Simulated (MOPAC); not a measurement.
Job for MOPAC: PM6 on CH4BBrO (SMILES COBBr), a point of a torsion scan.

```
PM6 1SCF PRECISE CHARGE=0 THREADS=1
CH4BBrO

C     -1.19131544 1     0.01793499 1     0.10301774 1
O      0.09787329 1    -0.29249568 1    -0.33418489 1
B      1.32389280 1    -0.37364907 1     0.12407347 1
Br     2.17946782 1    -2.05423910 1    -0.02442978 1
H     -1.18778999 1     0.87643462 1     0.78392255 1
H     -1.60819618 1    -0.85338376 1     0.61499976 1
H     -1.80242550 1     0.24949650 1    -0.77099927 1
H      1.90798680 1     0.49136233 1     0.68076764 1
```

Output:

```
*******************************************************************************
 **                                                                           **
 **                              MOPAC v23.2.5                                **
 **                                                                           **
 *******************************************************************************
 ** MOPAC's Digital Object Identifier: https://doi.org/10.5281/zenodo.6511958 **
 **                                                                           **
 ** Please cite the open-source release paper for use of this MOPAC version:  **
 ** J. E. Moussa and J. J. P. Stewart (2026)                                  **
 ** MOPAC: An open-source semiempirical molecular orbital program             **
 ** J. Open Source Softw., 11(119), 8025, https://doi.org/10.21105/joss.08025 **
 *******************************************************************************

                              PM6 CALCULATION RESULTS

 *******************************************************************************
 *  PM6        - The PM6 Hamiltonian to be used
 *
 *
 *
 *                 CHARGE ON SYSTEM = 0
 *
 *
 *
 *  PRECISE    - TIGHTER CRITERIA TO BE USED
 *  1SCF       - DO 1 SCF AND THEN STOP
 *  THREADS=1  - MULTI-THREADING NOT USED
 *  T=         - A TIME OF 172800.0 SECONDS REQUESTED
 *  DUMP=N     - RESTART FILE WRITTEN EVERY 7200.0 SECONDS REQUESTED
 *******************************************************************************
PM6 1SCF PRECISE CHARGE=0 THREADS=1
 CH4BBrO

   ATOM   CHEMICAL          X               Y               Z
  NUMBER   SYMBOL      (ANGSTROMS)     (ANGSTROMS)     (ANGSTROMS)

     1       C         -1.19131544  *   0.01793499  *   0.10301774  *
     2       O          0.09787329  *  -0.29249568  *  -0.33418489  *
     3       B          1.32389280  *  -0.37364907  *   0.12407347  *
     4      Br          2.17946782  *  -2.05423910  *  -0.02442978  *
     5       H         -1.18778999  *   0.87643462  *   0.78392255  *
     6       H         -1.60819618  *  -0.85338376  *   0.61499976  *
     7       H         -1.80242550  *   0.24949650  *  -0.77099927  *
     8       H          1.90798680  *   0.49136233  *   0.68076764  *



          CARTESIAN COORDINATES

    NO.       ATOM           X           Y           Z

     1         C         -1.1913      0.0179      0.1030
     2         O          0.0979     -0.2925     -0.3342
     3         B          1.3239     -0.3736      0.1241
     4        Br          2.1795     -2.0542     -0.0244
     5         H         -1.1878      0.8764      0.7839
     6         H         -1.6082     -0.8534      0.6150
     7         H         -1.8024      0.2495     -0.7710
     8         H          1.9080      0.4914      0.6808

 General Reference for PM6:
 "Optimization of Parameters for Semiempirical Methods V: Modification of NDDO Approximations
 and Application to 70 Elements", J. J. P. Stewart, J. Mol. Mod., 13, 1173-1213 (2007)
 URL: https://link.springer.com/article/10.1007/s00894-007-0233-4

           Empirical Formula: C H4 O B Br  =     8 atoms



      MOLECULAR POINT GROUP   :   C1


      RHF CALCULATION, NO. OF DOUBLY OCCUPIED LEVELS = 12


 -------------------------------------------------------------------------------
 PM6 1SCF PRECISE CHARGE=0 THREADS=1
 CH4BBrO



     1SCF WAS SPECIFIED, SO BFGS WAS NOT USED
     SCF FIELD WAS ACHIEVED


                              PM6 CALCULATION
                                                       MOPAC v23.2.5 Linux




          FINAL HEAT OF FORMATION =        -76.22145 KCAL/MOL =    -318.91053 KJ/MOL


          COSMO AREA              =        115.00 SQUARE ANGSTROMS
          COSMO VOLUME            =         98.84 CUBIC ANGSTROMS

          IONIZATION POTENTIAL    =         10.083025 EV
          HOMO LUMO ENERGIES (EV) =        -10.083 -0.391
          NO. OF FILLED LEVELS    =         12
          MOLECULAR WEIGHT        =        122.7560         POINT GROUP:  C1

          MOLECULAR DIMENSIONS (Angstroms)

            Atom       Atom       Distance
            H     7   Br     4     4.66048
            H     8    H     6     2.94170
            H     5    H     7     1.58230


          SCF CALCULATIONS        =          1





   ATOM   CHEMICAL          X               Y               Z
  NUMBER   SYMBOL      (ANGSTROMS)     (ANGSTROMS)     (ANGSTROMS)

     1       C         -1.19131544  *   0.01793499  *   0.10301774  *
     2       O          0.09787329  *  -0.29249568  *  -0.33418489  *
     3       B          1.32389280  *  -0.37364907  *   0.12407347  *
     4      Br          2.17946782  *  -2.05423910  *  -0.02442978  *
     5       H         -1.18778999  *   0.87643462  *   0.78392255  *
     6       H         -1.60819618  *  -0.85338376  *   0.61499976  *
     7       H         -1.80242550  *   0.24949650  *  -0.77099927  *
     8       H          1.90798680  *   0.49136233  *   0.68076764  *

                             CARTESIAN COORDINATES

   1    C       -1.191315440     0.017934990     0.103017740
   2    O        0.097873290    -0.292495680    -0.334184890
   3    B        1.323892800    -0.373649070     0.124073470
   4   Br        2.179467820    -2.054239100    -0.024429780
   5    H       -1.187789990     0.876434620     0.783922550
   6    H       -1.608196180    -0.853383760     0.614999760
   7    H       -1.802425500     0.249496500    -0.770999270
   8    H        1.907986800     0.491362330     0.680767640


           Empirical Formula: C H4 O B Br  =     8 atoms



      MOLECULAR POINT GROUP   :   C1


                  EIGENVALUES
 -30.88452 -27.24070 -26.40050 -19.93594 -17.09140 -16.85725 -15.64876 -13.34203
 -12.78351 -10.78719 -10.52098 -10.08302  -0.39120   0.37132   1.98631   3.64633
   4.71504   4.74024   5.04175   5.41619 114.66350 114.70381 114.77726 114.90025
 114.91315


              NET ATOMIC CHARGES AND DIPOLE CONTRIBUTIONS

  ATOM NO.   TYPE          CHARGE      No. of ELECS.   s-Pop       p-Pop       d-Pop
    1          C          -0.080097        4.0801     1.08639     2.99371
    2          O          -0.484446        6.4844     1.63564     4.84881
    3          B           0.309043        2.6910     1.02190     1.66905
    4         Br          -0.242590        7.2426     1.97622     5.26197     0.00440
    5          H           0.126315        0.8737     0.87368
    6          H           0.139958        0.8600     0.86004
    7          H           0.150294        0.8497     0.84971
    8          H           0.081522        0.9185     0.91848
 DIPOLE           X         Y         Z       TOTAL
 POINT-CHG.    -2.700     2.843     1.550     4.216
 HYBRID        -0.032    -0.652    -0.508     0.828
 SUM           -2.732     2.191     1.041     3.653


          ATOMIC ORBITAL ELECTRON POPULATIONS

     Atom    s        px        py        pz      x^2-y^2     xz        z^2       yz        xy
    1  C   1.08639   0.76455   1.12126   1.10790
    2  O   1.63564   1.30252   1.84798   1.69830
    3  B   1.02190   0.61595   0.66911   0.38399
    4 Br   1.97622   1.83341   1.51252   1.91604   0.00137   0.00019   0.00065   0.00058   0.00161
    5  H   0.87368
    6  H   0.86004
    7  H   0.84971
    8  H   0.91848

 **********************
 *                    *
 * JOB ENDED NORMALLY *
 *                    *
 **********************




 == MOPAC DONE ==
```

The run finished.

Cost: roughly 0.05 core-seconds.
